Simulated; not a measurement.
System: C3H5O (charge 0, doublet). It need not be the lowest isomer of its formula. 
Coordinates optimised at B3LYP-D3(BJ)/def2-TZVP:
```xyz
9

C      1.7727    -0.3778    -0.4945
C      0.7542     0.1352     0.1421
C     -0.6347     0.5232    -0.1469
O     -1.5987    -0.1656     0.6396
H      1.7058    -0.6417    -1.5533
H      2.7284    -0.5633    -0.0156
H     -0.8226     0.3671    -1.2249
H     -0.7873     1.5852     0.0556
H     -1.3879    -1.1059     0.6175
```
Charge 0, spin multiplicity 2.

Quantity: atomisation energy (electronic, to ground-state atoms), in kJ/mol. Valence correlation only, unless marked. UHF or UKS for open shells. No spin-orbit coupling. No relativistic terms. The coupled-cluster limit lacks core correlation, which all-electron functionals hold. Basis-set limits of correlation are two-point, X^-3; Hartree-Fock from the larger set. [CCSD(T)-MP2]/basis is that difference in the basis named.

```csv
level,program,atomisation energy (kJ/mol)
HF/STO-3G,unnamed code,2919.6
PBE0-D3(BJ)/def2-TZVP,unnamed code + dftd3,3548.1
```

Q: Predict the RI-MP2/CBS(aug-cc-pVTZ,aug-cc-pVQZ)+[CCSD(T)-MP2]/aug-cc-pVTZ result.

A: 3512.4 kJ/mol, so PBE0-D3(BJ)/def2-TZVP differs from it by 35.7 kJ/mol.
